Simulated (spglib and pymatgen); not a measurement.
```cif
data_Hf18Mo8P2
_chemical_formula_sum 'Hf18 Mo8 P2'
_space_group_name_H-M_alt 'P63/mmc'
_space_group_IT_number 194
_space_group_name_Hall '-P 6c 2c'
_cell_length_a 8.64023
_cell_length_b 8.64023
_cell_length_c 8.63127
_cell_angle_alpha 90.000
_cell_angle_beta 90.000
_cell_angle_gamma 120.000
loop_
_atom_site_label
_atom_site_type_symbol
_atom_site_symmetry_multiplicity
_atom_site_Wyckoff_symbol
_atom_site_fract_x
_atom_site_fract_y
_atom_site_fract_z
_atom_site_occupancy
Hf1 Hf 12 k 0.19791 0.39582 0.04672 1
Hf2 Hf 6 h 0.53907 0.07815 0.25000 1
Mo1 Mo 6 h 0.22123 0.11062 0.25000 1
Mo2 Mo 2 a 0.00000 0.00000 0.00000 1
P1 P 2 c 0.33333 0.66667 0.25000 1
```

Question: Decompose the zone-centre vibrations into irreducible representations and say which are IR or Raman active.

Answer: Point group 6/mmm, 28 atoms in the primitive cell, 84 modes. Γ = 4A1g + 3A2g + 5B1g + B2g + 5E1g + 8E2g + A1u + 6A2u + 3B1u + 5B2u + 9E1u + 6E2u. Acoustic: A2u + E1u. IR active: 5A2u + 8E1u. Raman active: 4A1g + 5E1g + 8E2g. Silent: 3A2g + 5B1g + B2g + A1u + 3B1u + 5B2u + 6E2u. (Labels as in phonopy's character tables, standard setting.)

Structure: Materials Project mp-1192670, relaxed with DFT. Analysis: spglib and pymatgen, 0.01 Å.
